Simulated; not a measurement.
Consider the surface energy of the TaN(0001) slab, the mean of its two faces, with the listed reservoirs for the atoms in excess. Reaction: 10 TaN (P-62m) + N2 (gas) → cell A.

Cell A: a slab of TaN (P-62m) cut along (0001), 22 atoms, hexagonal cell of 5.23 Å (23.7 Å²), symmetry P-62m within 0.02 Å, 8.5 Å thick under 16 Å of vacuum, in-plane vectors held at the crystal's; planes from bottom to top: TaN3 | Ta2 | TaN3 | Ta2 | TaN3 | Ta2 | TaN3; all atoms within 0.5 Å of the crystal's sites, so no reconstruction; partly filled levels (a metallic host or states in the gap) with PBE; spin state with PBE: run without spin, k-point mesh 7×7×1.
```xyz
22
Lattice="5.2260 0.0000 0.0000 -2.6130 4.5259 0.0000 0.0000 0.0000 24.7677" Properties=species:S:1:pos:R:3 pbc="T T T"
Ta     0.0000     0.0000     8.1422
Ta     0.0000     3.0172     9.3625
Ta     2.6130     1.5086     9.3625
N      1.9411     0.0000     8.1642
N      1.6424     2.8448     8.1642
N      4.2554     1.6811     8.1642
Ta     0.0000     0.0000    10.9696
Ta     0.0000     3.0172    12.3838
Ta     2.6130     1.5086    12.3838
N      2.0404     0.0000    10.9289
N      1.5928     2.7588    10.9289
N      4.2058     1.7670    10.9289
Ta     0.0000     0.0000    13.7980
Ta     0.0000     3.0172    15.4052
Ta     2.6130     1.5086    15.4052
N      2.0404     0.0000    13.8388
N      1.5928     2.7588    13.8388
N      4.2058     1.7670    13.8388
Ta     0.0000     0.0000    16.6255
N      1.9411     0.0000    16.6034
N      1.6424     2.8448    16.6034
N      4.2554     1.6811    16.6034
```

Reference: TaN (P-62m), 6 atoms in the cell, the relaxed perfect crystal repeated, atoms not moved again; metallic (partly filled levels) with PBE, k-point mesh 7×7×10 on the run's own vectors.

Reference: an isolated N2 molecule (singlet) in a box of 11 × 11 × 13 Å.

Plane-wave PAW calculations with the program, its default PAW set, cutoff 420 eV, 500 eV for r2SCAN. The structures are at rest with PBE, within the held lattices; other levels are single points on them. Neutral cells; Fermi-Dirac smearing of at most 0.05 eV in the solids, energies taken to zero width. The lattices are those relaxed with PBE, so at other levels the solids can be strained, which adds to the spread. Larger cells are relaxed from a start prepared with the learned potential CHGNet till forces fall under 0.03 eV/Å, which some starts already meet. A dispersion term (D3(BJ), or D4 for r2SCAN) was computed beside these levels and is taken off wherever the name lacks it. The PAW files were made for PBE and serve at the other functionals too. Space groups of crystals are read within 0.01 Å. No zero-point or thermal terms. Cells are local rest points, mostly with their start's symmetry. Spin-orbit coupling is left out. Values are for these cell sizes.

What is the computed value (PBE)?

1.40 J/m², for 10 TaN (P-62m) + N2 (gas) → cell A.

How does the value move with the functional?


```
Method  value (J/m²)  less PBE
------  ------------  --------
r2SCAN          1.44      0.04
```

The levels shown span only 0.04 J/m², too little to tell them apart.
